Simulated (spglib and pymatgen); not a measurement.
Space group Imm2 (No. 44); a = 3.9481 Å, b = 15.7253 Å, c = 9.6457 Å, α = β = γ = 90.00°

| atom | site | symmetry | x | y | z |
|---|---|---|---|---|---|
| Dy | 4d | m.. | 0.0000 | 0.1431 | 0.7336 |
| Dy | 2b | mm2 | 0.5000 | 0.0000 | 0.4976 |
| Dy | 4d | m.. | 0.5000 | 0.1288 | 0.0853 |
| Dy | 4d | m.. | 0.0000 | 0.1831 | 0.3785 |
| Te | 2a | mm2 | 0.0000 | 0.0000 | 0.2369 |
| Te | 2b | mm2 | 0.0000 | 0.5000 | 0.3373 |
| Pd | 4d | m.. | 0.0000 | 0.2619 | 0.0714 |

Task: List all atoms of the conventional cell.

Result: 22 atoms, in fractional coordinates:

| atom | x | y | z |
|---|---|---|---|
| Dy | 0.0000 | 0.1431 | 0.7336 |
| Dy | 0.0000 | 0.8569 | 0.7336 |
| Dy | 0.5000 | 0.3569 | 0.2336 |
| Dy | 0.5000 | 0.6431 | 0.2336 |
| Dy | 0.0000 | 0.5000 | 0.9976 |
| Dy | 0.5000 | 0.0000 | 0.4976 |
| Dy | 0.0000 | 0.3712 | 0.5853 |
| Dy | 0.0000 | 0.6288 | 0.5853 |
| Dy | 0.5000 | 0.1288 | 0.0853 |
| Dy | 0.5000 | 0.8712 | 0.0853 |
| Dy | 0.0000 | 0.1831 | 0.3785 |
| Dy | 0.0000 | 0.8169 | 0.3785 |
| Dy | 0.5000 | 0.3169 | 0.8785 |
| Dy | 0.5000 | 0.6831 | 0.8785 |
| Te | 0.0000 | 0.0000 | 0.2369 |
| Te | 0.5000 | 0.5000 | 0.7369 |
| Te | 0.0000 | 0.5000 | 0.3373 |
| Te | 0.5000 | 0.0000 | 0.8373 |
| Pd | 0.0000 | 0.2619 | 0.0714 |
| Pd | 0.0000 | 0.7381 | 0.0714 |
| Pd | 0.5000 | 0.2381 | 0.5714 |
| Pd | 0.5000 | 0.7619 | 0.5714 |

Structure: Materials Project mp-1212830, relaxed with DFT. Worked out with spglib and pymatgen to 0.01 Å.
